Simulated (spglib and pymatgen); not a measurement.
Er4Zr3O12: a form to analyse

Space group P-1 (No. 2); a = 6.284 Å, b = 6.320 Å, c = 6.472 Å, α = 99.81°, β = 98.75°, γ = 99.53°

```csv
atom,site,symmetry,x,y,z
Er,2i,1,0.6113,0.3009,0.1350
Er,2i,1,0.3053,0.1355,0.6102
Zr,1a,-1,0.0000,0.0000,0.0000
Zr,2i,1,0.1503,0.6041,0.3269
O,2i,1,0.9698,0.3226,0.1106
O,2i,1,0.3155,0.0688,0.9402
O,2i,1,0.0798,0.9179,0.3089
O,2i,1,0.5861,0.1870,0.4333
O,2i,1,0.1730,0.4292,0.5739
O,2i,1,0.4152,0.5816,0.1787
```

List the strongest reflections for Ag Kα radiation (λ = 0.560885 Å).

Simulated powder pattern, Ag Kα, λ = 0.560885 Å (kinematic, ideal powder, no thermal factors, no anomalous dispersion; the 30 strongest lines at most, above 1 %, up to 2θ = 30°):

```json
[
 {"2θ (°)": "5.28", "d (Å)": "6.090", "I/Imax (%)": "14", "hkl": "(100)"},
 {"2θ (°)": "6.64", "d (Å)": "4.839", "I/Imax (%)": "26", "hkl": "(-1 0 1)"},
 {"2θ (°)": "10.56", "d (Å)": "3.047", "I/Imax (%)": "100", "hkl": "(0 -1 2)"},
 {"2θ (°)": "10.68", "d (Å)": "3.015", "I/Imax (%)": "92", "hkl": "(111)"},
 {"2θ (°)": "10.82", "d (Å)": "2.973", "I/Imax (%)": "99", "hkl": "(1 -2 0)"},
 {"2θ (°)": "10.86", "d (Å)": "2.963", "I/Imax (%)": "94", "hkl": "(-2 0 1)"},
 {"2θ (°)": "12.33", "d (Å)": "2.612", "I/Imax (%)": "42", "hkl": "(-1 1 2)"},
 {"2θ (°)": "12.39", "d (Å)": "2.600", "I/Imax (%)": "43", "hkl": "(2 -1 1)"},
 {"2θ (°)": "12.46", "d (Å)": "2.585", "I/Imax (%)": "15", "hkl": "(012)"},
 {"2θ (°)": "12.48", "d (Å)": "2.581", "I/Imax (%)": "42", "hkl": "(1 2 -1)"},
 {"2θ (°)": "15.56", "d (Å)": "2.072", "I/Imax (%)": "11", "hkl": "(1 1 -3)"},
 {"2θ (°)": "17.23", "d (Å)": "1.872", "I/Imax (%)": "27", "hkl": "(103)"},
 {"2θ (°)": "17.53", "d (Å)": "1.841", "I/Imax (%)": "62", "hkl": "(1 -3 2)+(2 1 -3)"},
 {"2θ (°)": "17.62", "d (Å)": "1.831", "I/Imax (%)": "34", "hkl": "(031)"},
 {"2θ (°)": "17.71", "d (Å)": "1.822", "I/Imax (%)": "28", "hkl": "(310)"},
 {"2θ (°)": "17.78", "d (Å)": "1.814", "I/Imax (%)": "31", "hkl": "(-3 2 1)"},
 {"2θ (°)": "20.32", "d (Å)": "1.590", "I/Imax (%)": "17", "hkl": "(-1 0 4)+(203)"},
 {"2θ (°)": "20.37", "d (Å)": "1.586", "I/Imax (%)": "12", "hkl": "(2 -2 3)"},
 {"2θ (°)": "20.42", "d (Å)": "1.582", "I/Imax (%)": "13", "hkl": "(023)"},
 {"2θ (°)": "20.51", "d (Å)": "1.575", "I/Imax (%)": "11", "hkl": "(302)"},
 {"2θ (°)": "20.58", "d (Å)": "1.570", "I/Imax (%)": "12", "hkl": "(1 3 -3)"},
 {"2θ (°)": "20.71", "d (Å)": "1.560", "I/Imax (%)": "12", "hkl": "(-3 1 3)"},
 {"2θ (°)": "20.73", "d (Å)": "1.558", "I/Imax (%)": "15", "hkl": "(-2 3 2)"},
 {"2θ (°)": "20.74", "d (Å)": "1.558", "I/Imax (%)": "14", "hkl": "(3 -3 1)"},
 {"2θ (°)": "20.76", "d (Å)": "1.557", "I/Imax (%)": "30", "hkl": "(0 -4 1)+(230)"},
 {"2θ (°)": "20.82", "d (Å)": "1.552", "I/Imax (%)": "12", "hkl": "(3 2 -2)"},
 {"2θ (°)": "20.84", "d (Å)": "1.550", "I/Imax (%)": "12", "hkl": "(4 -1 0)"},
 {"2θ (°)": "21.45", "d (Å)": "1.507", "I/Imax (%)": "10", "hkl": "(222)+(1 2 -4)"},
 {"2θ (°)": "21.75", "d (Å)": "1.487", "I/Imax (%)": "10.0", "hkl": "(2 -4 0)"},
 {"2θ (°)": "27.53", "d (Å)": "1.178", "I/Imax (%)": "11", "hkl": "(-4 4 1)+(5 1 -1)"}
]
```

The structure is the DFT-relaxed one (GGA, GGA+U or r2SCAN) of Materials Project entry mp-1225650. (spglib and pymatgen; tolerance 0.01 Å.)
